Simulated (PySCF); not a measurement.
Gas-phase reaction: 2 InHCl₂ + F₂ = 2 InCl₂ + 2 HF

Computed with PySCF and rigid-rotor harmonic-oscillator thermochemistry at 1 bar. † marks an energy on the PBE0/def2-TZVP geometry and frequencies. MP2 and CCSD(T) freeze the core. Open shells (unrestricted): InCl₂ (multiplicity 2); the rest are closed-shell singlets. B3LYP is the form with VWN-RPA correlation. In: scalar-relativistic def2 core potential, no spin-orbit coupling. InHCl₂, InCl₂: computed as isolated molecules; such fragments, hydroxides, amides, oligomers or adducts are transient or little studied in the gas. MP2 isn't extrapolated to the basis-set limit; its ΔH°(298 K) is -405.0 kJ in def2-SVP and -433.7 kJ in def2-TZVPP. CCSD(T) isn't extrapolated to the basis-set limit; its ΔH°(298 K) is -376.3 kJ in def2-SVP and -402.6 kJ in def2-TZVPP. The harmonic model lacks anharmonicity and excited electronic states, which grow with temperature; levels with a mode under 35 cm⁻¹ are left out. Soft modes under 120 cm⁻¹ make the harmonic entropy rough for InHCl₂, InCl₂.

| level | ΔE electronic, kJ | ΔH°(298 K), kJ | ΔS°(298 K), J/K | ΔG°(1400 K), kJ |
|---|---|---|---|---|
| B3LYP/def2-TZVP† | -434 | -418 | 147 | -617 |
| CCSD(T)/def2-TZVPP† | -418 | -403 | 147 | -601 |
| M06-2X/def2-TZVP† | -452 | -437 | 147 | -635 |
| MP2/def2-TZVPP† | -449 | -434 | 147 | -632 |
| PBE/def2-TZVP† | -409 | -393 | 147 | -592 |
| PBE0/def2-QZVP† | -439 | -424 | 147 | -622 |
| PBE0/def2-SVP† | -398 | -383 | 147 | -581 |
| ωB97M-V/def2-TZVP† | -397 | -381 | 147 | -580 |
| ωB97X-V/def2-TZVP† | -380 | -364 | 147 | -563 |
ΔH° is lowest at M06-2X/def2-TZVP† and highest at ωB97X-V/def2-TZVP†. No reference value is set beside these.
